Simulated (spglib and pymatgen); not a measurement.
## CsIn3 structure problem

```cif
data_Cs6In18
_chemical_formula_sum 'Cs6 In18'
_space_group_name_H-M_alt 'I-4m2'
_space_group_IT_number 119
_space_group_name_Hall 'I -4 -2'
_cell_length_a 7.14329
_cell_length_b 7.14329
_cell_length_c 16.91581
_cell_angle_alpha 90.000
_cell_angle_beta 90.000
_cell_angle_gamma 90.000
loop_
_atom_site_label
_atom_site_type_symbol
_atom_site_symmetry_multiplicity
_atom_site_Wyckoff_symbol
_atom_site_fract_x
_atom_site_fract_y
_atom_site_fract_z
_atom_site_occupancy
Cs1 Cs 2 a 0.00000 0.00000 0.00000 1
Cs2 Cs 4 f 0.00000 0.50000 0.12745 1
In1 In 2 b 0.00000 0.00000 0.50000 1
In2 In 8 i 0.30327 0.00000 0.39097 1
In3 In 8 i 0.20700 0.00000 0.22072 1
```

**Question.** Compute the powder pattern for Co Kα radiation (λ = 1.79026 Å).

**Answer.** Simulated powder pattern, Co Kα, λ = 1.79026 Å (kinematic, ideal powder, no thermal factors, no anomalous dispersion; the 30 strongest lines at most, above 1 %, up to 2θ = 90°):

| 2θ (°) | I/Imax (%) | hkl |
|---|---|---|
| 15.64 | 35 | (101) |
| 29.03 | 41 | (200) |
| 31.57 | 21 | (202) |
| 32.05 | 100 | (114) |
| 33.14 | 100 | (211) |
| 34.05 | 32 | (105) |
| 38.30 | 24 | (204) |
| 43.42 | 23 | (222) |
| 44.62 | 11 | (301) |
| 45.33 | 18 | (215) |
| 46.04 | 8.1 | (107) |
| 47.72 | 36 | (206) |
| 48.17 | 16 | (303) |
| 48.43 | 31 | (312) |
| 50.09 | 10 | (008) |
| 53.39 | 8.9 | (314) |
| 54.12 | 18 | (321) |
| 54.74 | 17 | (305) |
| 55.35 | 11 | (217) |
| 56.83 | 16 | (226) |
| 57.23 | 20 | (323) |
| 58.94 | 10 | (208) |
| 60.16 | 20 | (400) |
| 63.15 | 8.1 | (325) |
| 65.65 | 10.0 | (332) |
| 71.50 | 16 | (327) |
| 80.20 | 10 | (426) |
| 80.53 | 10 | (433)+(503) |
| 84.61 | 25 | (514) |
| 85.20 | 11 | (521) |

Coordinates from mp-542339 of the Materials Project (computed, not measured). Worked out with spglib and pymatgen to 0.01 Å.
